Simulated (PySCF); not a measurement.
Ga(F)2(Me)(OH2) (CH5F2GaO), SMILES O.[F][Ga]([CH3])[F] (of its parts, which are bonded in the computed structure), neutral, multiplicity 1. Atoms are numbered in the order given.

```xyz
10

Ga     0.1894     0.1350     0.0000
F     -0.6218     0.7765    -1.4545
F     -0.6218     0.7765     1.4545
C      2.0273    -0.5136     0.0000
H      2.2147    -1.1209    -0.8973
H      2.2147    -1.1209     0.8973
H      2.7213     0.3400     0.0000
O     -1.2981    -1.3800     0.0000
H     -1.8036    -1.0688    -0.7735
H     -1.8036    -1.0688     0.7735
```
Charge 0, spin multiplicity 1.

Coordinates come from a B3LYP-D3(BJ)/def2-SVP optimisation. The structure was generated by enumeration; whether it is a known compound was not checked.

Level of theory: B3LYP/pcSseg-1 in PySCF.

GIAO shieldings, no solvent; atoms alike by connectivity are averaged. δ = σ(ref) − σ: ¹⁹F against CFCl3 (σ = 161.7 ppm); ¹³C against TMS (σ = 181.3 ppm); ¹H against TMS (σ = 31.68 ppm); ¹⁷O against H2O (σ = 333.8 ppm), references at their B3LYP-D3(BJ)/def2-TZVP geometries, non-relativistic.

```csv
atoms,nucleus,count,δ (ppm)
"F2, F3",¹⁹F,2,-178.2
C4,¹³C,1,?
"H9, H10",¹H,2,?
"H5, H6, H7",¹H,3,0.48
O8,¹⁷O,1,60.0
```

Problem. What belongs in the gaps? (The exact figures need the calculation; the answer reports its results.)

Solution. 
- H9, H10, δ (ppm): 3.46
- C4, δ (ppm): -10.4
